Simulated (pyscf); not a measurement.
GeH₂ (SMILES [GeH2]) [singlet] + H₃C–CH(CH₃)–CH₃ (SMILES CC(C)C) → H₃C–CH(CH₃)–CH₂–GeH₃ (SMILES CC(C)[CH2][GeH3]), an insertion (singlet surface; C–H broken, C–Ge, Ge–H formed). Optimised with ωB97X-D3(BJ)/def2-SVP in PySCF. Energies in kJ/mol from the separated reactants.

Small-basis levels: PySCF, no dispersion term, spherical d functions. AM1 to PM7: differences of heats of formation from MOPAC, which are fitted to 298 K values and so differ in kind from electronic energies by zero-point and thermal terms. Cost: rough CPU time at the saddle relative to B3LYP/6-31G*+LANL2DZ, from one job on a shared machine.

| level | barrier | reaction energy | cost |
|---|---|---|---|
| HF/6-31G*+LANL2DZ | 237.4 | -94.9 | 0.09 |
| BP86/6-31G*+LANL2DZ | 105.3 | -127.6 | 1 |
| B3LYP/STO-3G | 19.9 | -347.2 | 0.7 |
| B3LYP/3-21G | 101.9 | -174.0 | 0.8 |
| B3LYP/LANL2DZ | 137.3 | -121.9 | 0.7 |
| B3LYP/6-31G*+LANL2DZ | 141.8 | -116.6 | 1 |
| B3LYP/6-311+G**+LANL2DZ | 129.0 | -122.1 | 2 |
| B3LYP/def2-SVP | 129.0 | -118.6 | 2 |
| AM1 | 34.1 | -173.9 | – |
| ωB97M-D3(BJ)/def2-TZVP | 125.8 | -134.3 | – |

Against the last row the barrier runs from -105.9 (B3LYP/STO-3G) to +111.6 kJ/mol (HF/6-31G*+LANL2DZ). ωB97M-D3(BJ)/def2-TZVP has limits of its own. On the reactant side the descent ends in a complex, 24.4 kJ/mol under the separated species and 141.3 kJ/mol under the saddle at ωB97X-D3(BJ)/def2-TZVP. At ωB97X-D3(BJ)/def2-TZVP the barrier from the zero used here is 116.9 kJ/mol. H₃C–CH(CH₃)–CH₂–GeH₃ lies 92.2 kJ/mol over its isomer H₃C–Ge(CH₃)(CH₃)–CH₃ (electronic energy, ωB97M-D3(BJ)/def2-TZVP). One saddle was located; it need not be the lowest between these sides. In the def2 sets elements up to Kr have no core potential.
